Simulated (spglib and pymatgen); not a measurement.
Space group P2₁/m (No. 11); a = 14.974 Å, b = 3.790 Å, c = 21.256 Å, α = γ = 90.00°, β = 107.19°

```csv
atom,site,symmetry,x,y,z
Ta,2e,m,0.6995,0.2500,0.4575
Ta,2e,m,0.0539,0.2500,0.8094
Ta,2e,m,0.4220,0.2500,0.1526
Te,2e,m,0.3138,0.2500,0.4454
Te,2e,m,0.1395,0.7500,0.2780
Te,2e,m,0.3817,0.2500,0.0098
Te,2e,m,0.2758,0.7500,0.1108
Te,2e,m,0.4484,0.2500,0.5886
Te,2e,m,0.1892,0.2500,0.5879
Te,2e,m,0.1129,0.2500,0.9530
Te,2e,m,0.7961,0.2500,0.1551
Te,2e,m,0.6586,0.2500,0.3154
Te,2e,m,0.9475,0.2500,0.2918
Te,2e,m,0.3860,0.2500,0.2674
Te,2e,m,0.0521,0.2500,0.1416
Te,2e,m,0.5570,0.7500,0.1538
Te,2e,m,0.1104,0.7500,0.4516
Pd,2e,m,0.7523,0.2500,0.0201
Pd,2e,m,0.1288,0.2500,0.3654
Pd,2e,m,0.4789,0.2500,0.7262
```

Problem. Decompose the zone-centre vibrations into irreducible representations and say which are IR or Raman active.

Solution. Point group 2/m, 40 atoms in the primitive cell, 120 modes. Γ = 40Ag + 20Bg + 20Au + 40Bu. Acoustic: Au + 2Bu. IR active: 19Au + 38Bu. Raman active: 40Ag + 20Bg. Silent: none. (Labels as in phonopy's character tables, standard setting.)

Problem. Which tensor components does the point group allow?

Solution. 
| Quantity | Value |
|---|---|
| Point group | 2/m |
| Centre of inversion | yes |
| Chiral (Sohncke) group | no |
| Spontaneous polarisation | forbidden |
| Dielectric tensor | 4 independent; non-zero ε11, ε22, ε33, ε13 |
| Piezoelectric tensor | all zero |
| Elastic tensor | 13 independent; non-zero C11, C12, C13, C15, C22, C23, C25, C33, C35, C44, C46, C55, C66 |

(Cartesian frame: b along y, a along x; Voigt indices.)

Structure: Materials Project mp-505132, relaxed with DFT. (spglib and pymatgen; tolerance 0.01 Å.)
